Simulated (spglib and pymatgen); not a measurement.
Space group P-62m (No. 189); a = b = 6.7289 Å, c = 3.9379 Å, α = β = 90.00°, γ = 120.00°

```csv
atom,site,symmetry,x,y,z
Sc,3f,m2m,0.0000,0.5766,0.0000
Ge,2d,-6..,0.3333,0.6667,0.5000
Ge,1a,-62m,0.0000,0.0000,0.0000
Pd,3g,m2m,0.7512,0.7512,0.5000
```

Q: What layers does a cut along (100) meet, and what is the surface unit cell?

A: Surface mesh 3.938 Å × 6.729 Å, angle 90.0°, area 26.50 Å². The stacking repeats (up to a lateral shift) every 5.827 Å. Layers (atoms within 0.1 Å grouped), per mesh:

```tsv
layer	height (Å)	atoms	gap to next (Å)
1	0.00	Ge Pd Sc	1.45
2	1.45	Pd	0.49
3	1.94	Ge	0.52
4	2.47	Sc	0.89
5	3.36	Sc	0.52
6	3.88	Ge	0.49
7	4.38	Pd	1.45
```

Coordinates from mp-1078402 of the Materials Project (computed, not measured). Analysis: spglib and pymatgen, 0.01 Å.
